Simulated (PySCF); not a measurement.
Gas-phase reaction: 2 Sn(CH3)4 + 2 C2H2 (acetylene) ⇌ 2 SnH2 + 3 C4H8 (cis-2-butene)

Energies from PySCF (xtb for GFN2), thermal terms from the rigid-rotor harmonic-oscillator model, ideal gas at 1 bar. † marks an energy on the PBE0/def2-TZVP geometry and frequencies; other levels use their own. MP2 and CCSD(T) freeze the core. All species are closed-shell singlets. B3LYP is the form with VWN-RPA correlation. Sn: scalar-relativistic def2 core potential, no spin-orbit coupling. SnH2: computed as isolated molecules; such fragments, hydroxides, amides, oligomers or adducts are transient or little studied in the gas. MP2 isn't extrapolated to the basis-set limit. CCSD(T) isn't extrapolated to the basis-set limit.

```json
[
 {"level": "B3LYP/def2-TZVP†", "ΔH°(298 K), kJ": "-58"},
 {"level": "BLYP/def2-TZVP†", "ΔH°(298 K), kJ": "-62"},
 {"level": "CCSD(T)/def2-SVP†", "ΔH°(298 K), kJ": "-81"},
 {"level": "GFN2-xTB", "ΔH°(298 K), kJ": "-655"},
 {"level": "HF/def2-TZVP†", "ΔH°(298 K), kJ": "…"},
 {"level": "M06-2X/def2-TZVP†", "ΔH°(298 K), kJ": "42"},
 {"level": "MP2/def2-TZVPP†", "ΔH°(298 K), kJ": "…"},
 {"level": "PBE0/def2-SVP†", "ΔH°(298 K), kJ": "…"},
 {"level": "PBE0/def2-TZVP", "ΔH°(298 K), kJ": "…"},
 {"level": "LDA/def2-TZVP†", "ΔH°(298 K), kJ": "-64"},
 {"level": "ωB97M-V/def2-TZVP†", "ΔH°(298 K), kJ": "11"}
]
```

Question: Some entries are withheld; supply them.

Answer: 
- HF/def2-TZVP†, ΔH°(298 K), kJ: -60
- MP2/def2-TZVPP†, ΔH°(298 K), kJ: 105
- PBE0/def2-SVP†, ΔH°(298 K), kJ: -125
- PBE0/def2-TZVP, ΔH°(298 K), kJ: -41
